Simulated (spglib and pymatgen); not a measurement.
**LaB4(IrOs)2 in P4₂**

Space group P4₂ (No. 77); a = 7.687 Å, b = 7.687 Å, c = 4.015 Å, α = 90.00°, β = 90.00°, γ = 90.00°

| atom | site | symmetry | x | y | z |
|---|---|---|---|---|---|
| La | 2c | 2.. | 0.5000 | 0.0000 | 0.2514 |
| B | 4d | 1 | 0.2150 | 0.1612 | 0.8600 |
| B | 4d | 1 | 0.2795 | 0.3365 | 0.1426 |
| Os | 4d | 1 | 0.1086 | 0.1453 | 0.3566 |
| Ir | 4d | 1 | 0.3475 | 0.6099 | 0.1401 |

The cell is strained by -2 % along [001]; perpendicular directions and fractional coordinates are kept.

Task: Give the symmetry of the changed crystal and its independent sites.

Result: Tetragonal, point group 4 (order 4, from 4), Pearson symbol tP18. (No energy is implied.) Sites in one of the equivalent settings:

Space group P4₂ (No. 77); a = 7.6871 Å, b = 7.6871 Å, c = 3.9344 Å, α = 90.00°, β = 90.00°, γ = 90.00°

```csv
atom,site,symmetry,x,y,z
La,2c,2..,0.5000,0.0000,0.2514
B,4d,1,0.2150,0.1612,0.8600
B,4d,1,0.2795,0.3365,0.1426
Os,4d,1,0.1086,0.1453,0.3566
Ir,4d,1,0.3475,0.6099,0.1401
```

Coordinates from mp-1223036 of the Materials Project (computed, not measured). By spglib and pymatgen, symprec 0.01 Å.
